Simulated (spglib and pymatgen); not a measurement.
Simulated powder pattern, Co Kα, λ = 1.79026 Å (kinematic, ideal powder, no thermal factors, no anomalous dispersion; the 14 strongest lines at most, above 1 %, up to 2θ = 90°):

```
2θ (°)  I/Imax (%)
------  ----------
14.23           13
31.81          100
36.26          6.4
41.62          6.7
43.57           30
47.57           38
49.81          9.4
58.36           19
66.47          9.1
72.61          7.8
78.51           17
79.40          9.8
85.76          9.6
88.62          7.2
```

Question: Pick the candidate that matches the pattern.
A. Ni6SnTe2, I4mm (No. 107), a = b = 3.7950 Å, c = 19.3626 Å, α = β = γ = 90.00°
B. ZrSnTe, P4/nmm, origin choice 1 (No. 129), a = b = 4.0971 Å, c = 8.7858 Å, α = β = γ = 90.00°
C. Sn(SbTe2)2, R-3m, hexagonal axes (No. 166), a = b = 4.3611 Å, c = 42.6653 Å, α = β = 90.00°, γ = 120.00°
D. Sn(BiTe2)2, R-3m, hexagonal axes (No. 166), a = b = 4.4391 Å, c = 43.3659 Å, α = β = 90.00°, γ = 120.00°

Answer: D, Sn(BiTe2)2, R-3m, hexagonal axes (No. 166), a = b = 4.4391 Å, c = 43.3659 Å, α = β = 90.00°, γ = 120.00°

Other candidates: Sn(SbTe2)2, DFT-relaxed, Materials Project mp-27947; Ni6SnTe2, DFT-relaxed, Materials Project mp-1219797; ZrSnTe, DFT-relaxed, Materials Project mp-9289.

Coordinates from mp-38605 of the Materials Project (computed, not measured). Analysis: spglib and pymatgen, 0.01 Å.
